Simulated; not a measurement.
Input (CCSD(T)/def2-SVP):

Input for the program:
```yaml
crystal:
  periodic: [false, false, false]
  atoms:
    - {symbol: C, position_ang: [-0.80073944, 1.60551008, -0.99960834]}
    - {symbol: Ge, position_ang: [-0.07113234, -0.03045177, -0.29673011]}
    - {symbol: C, position_ang: [1.63724266, -0.49144184, -1.12577338]}
    - {symbol: C, position_ang: [-1.37900463, -1.48228555, -0.30103176]}
    - {symbol: Cl, position_ang: [0.38543695, 0.35100344, 1.83131621]}
    - {symbol: H, position_ang: [-1.85738103, 1.83576943, -0.93488845]}
    - {symbol: H, position_ang: [-0.16850820, 2.39056778, -1.39668206]}
    - {symbol: H, position_ang: [2.06549362, -1.36167344, -0.63039067]}
    - {symbol: H, position_ang: [1.49107551, -0.71730164, -2.18277951]}
    - {symbol: H, position_ang: [2.33081582, 0.34315241, -1.03275602]}
    - {symbol: H, position_ang: [-1.64127731, -1.74628627, -1.32629079]}
    - {symbol: H, position_ang: [-2.27894064, -1.17116249, 0.22770365]}
    - {symbol: H, position_ang: [-0.96246270, -2.35636359, 0.19755259]}
basis:
  gaussian:
    orbitals: def2-SVP
magnetization: {spin_polarized: true, initial_magnetization: 1}
correlation: {method: ccsd_t, electrons: outside_noble_gas}
```

Output:

```
Functional definition: HF
integrals: 0.48 GiB planned
1334 factors; integrals over basis functions are off by at most 1.2e-3 eV
0.84 GiB of device memory are held for the factors and their scratch space
mean field: 1.37 GiB planned
mean field evaluation 1: about -72179.6179 eV, gradient 2.2e1 eV
mean field evaluation 2: about -72179.6680 eV, gradient 2.2e1 eV
mean field evaluation 4: about -72182.5368 eV, gradient 2.6e0 eV
mean field evaluation 8: about -72182.5868 eV, gradient 1.5e-1 eV
mean field evaluation 16: about -72182.1489 eV, gradient 8.4e0 eV
mean field -72182.58728499 eV, -2652.6611556085 hartree, gradient 2.0e-6 eV, S^2 0.761119; 0 other end points of the search recorded, 0 dependent functions left out
22 core orbitals not correlated
reference -72182.58728499 eV, -2652.6611556085 hartree; 16, 15 occupied and 94, 95 virtual orbitals, 1334 factors
second order -17.10111628 eV of doubles, -0.00000000 eV of singles
coupled cluster: 2.96 GiB planned
cycle   1  -18.43788543 eV  change    -1.3e0 eV  update   8.4e-2
cycle   2  -18.89849979 eV  change   -4.6e-1 eV  update   2.6e-2
cycle   3  -18.96929573 eV  change   -7.1e-2 eV  update   1.1e-2
cycle   4  -18.97110937 eV  change   -1.8e-3 eV  update   3.7e-3
cycle   5  -18.97086050 eV  change    2.5e-4 eV  update   1.7e-3
cycle   6  -18.97107941 eV  change   -2.2e-4 eV  update   6.1e-4
cycle   7  -18.97121589 eV  change   -1.4e-4 eV  update   2.4e-4
cycle   8  -18.97123674 eV  change   -2.1e-5 eV  update   9.1e-5
cycle   9  -18.97121084 eV  change    2.6e-5 eV  update   4.6e-5
cycle  10  -18.97120203 eV  change    8.8e-6 eV  update   2.0e-5
perturbative correction -0.50509121 eV, -0.0185617596 hartree
Total energy: -72202.06357823 eV, -2653.3768961835 hartree
```

It need not be the lowest isomer of its formula.
